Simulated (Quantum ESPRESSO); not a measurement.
A self-consistent single point of the (001) slab of GaN (cut from a parent of space group no. 186; 4 atoms in the cell) with Quantum ESPRESSO.

Computed with PBE, GBRV 1.5 ultrasoft (PBE) pseudopotentials (plane waves; Quantum ESPRESSO).

```yaml
crystal:
  lattice:
    - [3.18893, 0.00000, 0.00000]
    - [-1.59447, 2.76169, 0.00000]
    - [0.00000, 0.00000, 14.55290]
  atoms:
    - { symbol: Ga, position: [0.66256, 0.32732, 0.34486] }
    - { symbol: Ga, position: [0.33287, 0.66085, 0.52215] }
    - { symbol: N, position: [0.67137, 0.34507, 0.47638] }
    - { symbol: N, position: [0.33320, 0.66677, 0.65661] }
```

Reference input (self-consistent single point, DFT, PBE, plane waves, GBRV 1.5 ultrasoft (PBE) pseudopotentials): ecutwfc = 50 Ry; ecutrho = 250 Ry; occupations = smearing; smearing = cold; degauss = 0.0073499 Ry; mixing_mode = local-TF; potentials = {Ga: ga_pbe_v1.4.uspp.F.UPF, N: n_pbe_v1.2.uspp.F.UPF}; K_POINTS = automatic 6 6 1 0 0 0; tefield = true; dipfield = true; edir = 3; emaxpos = 0.971. This run's input differs from it in these lines:

```diff
@@ -41,3 +41,3 @@
 K_POINTS {automatic}
-6 6 1  0 0 0
+6 6 1  1 0 0
```

The program printed (abridged):

```
     Self-consistent Calculation

     iteration #  1     ecut=    50.00 Ry     beta= 0.30

     negative rho (up, down):  1.029E-01 0.000E+00

     Adding external electric field

     Computed dipole along edir(3) :
        Dipole                2.5754 Ry au,          6.5460 Debye
        Dipole field          0.0374 Ry au,

        Potential amp.       -1.9552 Ry
        Total length         26.1259 bohr

     total energy              =    -860.63698009 Ry
     estimated scf accuracy    <     129.99335438 Ry

     iteration #  2     ecut=    50.00 Ry     beta= 0.30

     negative rho (up, down):  4.461E-02 0.000E+00

   [... lines left out ...]
        Dipole field         -0.0051 Ry au,

        Potential amp.        0.2675 Ry
        Total length         26.1259 bohr

     total energy              =    -870.62634604 Ry
     estimated scf accuracy    <          2.3E-10 Ry

     iteration # 25     ecut=    50.00 Ry     beta= 0.30

     negative rho (up, down):  1.120E-04 0.000E+00

     Adding external electric field

     Computed dipole along edir(3) :
        Dipole               -0.3523 Ry au,         -0.8956 Debye
        Dipole field         -0.0051 Ry au,

        Potential amp.        0.2675 Ry
        Total length         26.1259 bohr
     End of self-consistent calculation

     the Fermi energy is    -0.1889 ev

!    total energy              =    -870.62634604 Ry
     estimated scf accuracy    <          1.0E-10 Ry
     smearing contrib. (-TS)   =      -0.00045986 Ry
     internal energy E=F+TS    =    -870.62588618 Ry

     electric field correction =       0.00180377 Ry

     convergence has been achieved in  25 iterations

     negative rho (up, down):  1.120E-04 0.000E+00

     Forces acting on atoms (cartesian axes, Ry/au):

     atom    1 type  1   force =    -0.00077347   -0.00056885   -0.02502655
     atom    2 type  1   force =    -0.00598087    0.01872510    0.04354826
     atom    3 type  2   force =     0.00635519   -0.01915641   -0.00729588
     atom    4 type  2   force =     0.00039916    0.00100016   -0.01122584

     Total force =     0.059143     Total SCF correction =     0.000065

   JOB DONE.
```

The run converged in 25 iterations. Against the reference run the free energy goes up by 7.0 meV/atom and the largest force goes from 1.206 to 1.228 eV/Å.

The starting cell comes from a database of computed structures (which also holds hypothetical and non-ambient phases and stackings), without a prior relaxation at this level. The slab is cut from that crystal, and its faces are unrelaxed. Its atoms were displaced at random. Spin polarisation is off, though cut faces can carry moments; the slab shows no gap. Forces in this geometry exceed 1 eV/Å.

Cost on one core of a shared machine: roughly 3 min.
